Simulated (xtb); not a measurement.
BeF, SMILES [Be+][F], charge +1. All values are semi-empirical tight-binding results from xtb (GFN2-xTB unless named), good for trends rather than for accurate numbers. The structure is a stationary point at GFN2-xTB. The multiplicity is an assumed one; other spin states were not compared.

Optimised geometry:

Bond lengths (Å): Be1–F2 1.314.
Charge +1, spin multiplicity 1.

For metal compounds this method's bond lengths and energies can be far off.

```json
{
 "point_group_as_xtb_finds_it": "C∞v",
 "orbital_gap": "4.43 eV"
}
```

Computed IR lines (harmonic; lines under 4 % of the strongest left out, lines within 3 cm⁻¹ merged):
ν (cm⁻¹): 1424 (vs) (against the strongest line: vs over 80 %, s over 45 %, m over 15 %, w over 4 %, vw less)

Computed atomic charges and the Wiberg bond orders between heavy atoms:
charges (e) Be1 0.85, F2 0.15. Bond orders Be1–F2 1.89.
